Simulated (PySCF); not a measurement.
Gas-phase reaction: 2 Sb(CH₃)₃ + 3 C₃H₆ (propylene) → Sb₂ + 3 CH₃C(CH₃)₂CH₃

Method: PySCF energies plus ideal-gas RRHO corrections (1 bar). † marks an energy on the PBE0/def2-TZVP geometry and frequencies. CCSD(T) freezes the core. All species are closed-shell singlets. Sb: scalar-relativistic def2 core potential, no spin-orbit coupling. CCSD(T) isn't extrapolated to the basis-set limit. The harmonic model lacks anharmonicity and excited electronic states, which grow with temperature; levels with a mode under 35 cm⁻¹ are left out. Internal rotation in C₃H₆ (propylene), CH₃C(CH₃)₂CH₃ is treated as a harmonic vibration of one conformer, which makes the entropy rough. Soft modes under 120 cm⁻¹ make the harmonic entropy rough for Sb(CH₃)₃.

ΔH° and ΔS° at 298 K: BLYP/def2-TZVP† -244 kJ, -337 J/K; CCSD(T)/def2-SVP† -496 kJ, -337 J/K; HF/def2-TZVP† -282 kJ, -337 J/K.

Problem. With the heat capacities included, give log10 K (1 bar) at 500, 600, 1000, 1600, 2000 K from BLYP/def2-TZVP†, CCSD(T)/def2-SVP†, HF/def2-TZVP†.

Solution. 
```
T (K)  BLYP/def2-TZVP†  CCSD(T)/def2-SVP†  HF/def2-TZVP†
-----  ---------------  -----------------  -------------
500                7.7               34.0           11.7
600                3.3               25.3            6.6
1000              -5.5                7.6           -3.5
1600             -10.5               -2.2           -9.2
2000             -12.1               -5.5          -11.1
```
